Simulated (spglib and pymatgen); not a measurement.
A powder of Na$_{5}$Dy$_{4}$Si$_{4}$O$_{16}$F is tetragonal.

Simulated powder pattern, Mo Kα, λ = 0.71073 Å (kinematic, ideal powder, no thermal factors, no anomalous dispersion; the 18 strongest lines at most, above 1 %, up to 2θ = 45°):

| 2θ (°) | I/Imax (%) |
|---|---|
| 4.93 | 57 |
| 6.98 | 29 |
| 8.27 | 100 |
| 10.83 | 50 |
| 11.04 | 53 |
| 12.89 | 70 |
| 14.67 | 79 |
| 15.02 | 50 |
| 15.64 | 38 |
| 16.26 | 66 |
| 18.68 | 33 |
| 19.06 | 46 |
| 20.58 | 23 |
| 21.75 | 53 |
| 22.63 | 46 |
| 24.84 | 26 |
| 26.70 | 33 |
| 29.16 | 29 |

Q: Index the lines and give the lattice centring and cell parameters.

A: Centring I, a = 11.682 Å, b = 11.682 Å, c = 5.437 Å, α = 90.00°, β = 90.00°, γ = 90.00°. Lines: 4.93° (110), 6.98° (200), 8.27° (101), 10.83° (211)+(121), 11.04° (310)+(130), 12.89° (301), 14.67° (231)+(321), 15.02° (002), 15.64° (240)+(420), 16.26° (411)+(141), 18.68° (312)+(132), 19.06° (341)+(431), 20.58° (402), 21.75° (242)+(422), 22.63° (611)+(161), 24.84° (550)+(710), 26.70° (271)+(721), 29.16° (552)+(712). The structure behind the pattern has space group I-4 (No. 82); the lines alone need not fix it.

Coordinates from mp-1192543 of the Materials Project (computed, not measured). Worked out with spglib and pymatgen to 0.01 Å.
